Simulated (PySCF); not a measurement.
C2H3BF2O, SMILES B1(F)[C@@H](CO1)F. Atoms are numbered in the order given.

```xyz
9

F      2.0003    -0.2677     0.3568
B      0.7274    -0.3164     0.0327
O     -0.0659    -1.4199     0.0555
C     -1.2373    -0.6155    -0.3143
C     -0.4159     0.6821    -0.4737
F     -0.7962     1.7219     0.3476
H     -1.7104    -1.0228    -1.2205
H     -1.9583    -0.5678     0.5152
H     -0.3583     1.0444    -1.5135
```
Charge 0, spin multiplicity 1.

Coordinates come from a B3LYP-D3(BJ)/def2-SVP optimisation. The structure was generated by enumeration; whether it is a known compound was not checked.

Two levels are set side by side: PBE/pcSseg-1 (PySCF) and HF/pcSseg-1 (PySCF). GIAO shifts against BF3 (¹¹B), CFCl3 (¹⁹F), H2O (¹⁷O), TMS (¹H), TMS (¹³C) at the same level; non-relativistic, no solvent, atoms listed together averaged. Differences are taken from unrounded values.

| quantity | PBE |
|---|---|
| δ(¹⁹F) of F1 (ppm) | -100.9 |
| δ(¹¹B) of B2 (ppm) | 15.1 |
| δ(¹⁷O) of O3 (ppm) | 220.7 |
| δ(¹³C) of C4 (ppm) | 79.0 |
| δ(¹³C) of C5 (ppm) | 90.4 |
| δ(¹⁹F) of F6 (ppm) | -269.7 |
| δ(¹H) of H9 (ppm) | 5.48 |

**Question.** These are the PBE values. What does HF give? (Estimate from the structure and the level; the computed values follow.)

**Answer.** 
```csv
quantity,HF,PBE minus HF
δ(¹⁹F) of F1 (ppm),-61.5,-39.4
δ(¹¹B) of B2 (ppm),16.9,-1.8
δ(¹⁷O) of O3 (ppm),151.2,69.5
δ(¹³C) of C4 (ppm),68.5,10.4
δ(¹³C) of C5 (ppm),78.6,11.8
δ(¹⁹F) of F6 (ppm),-217.6,-52.1
δ(¹H) of H9 (ppm),5.10,0.39
```

Rough cost on one machine, each run with all the roots and properties that it gave: HF against PBE within a factor of 2.
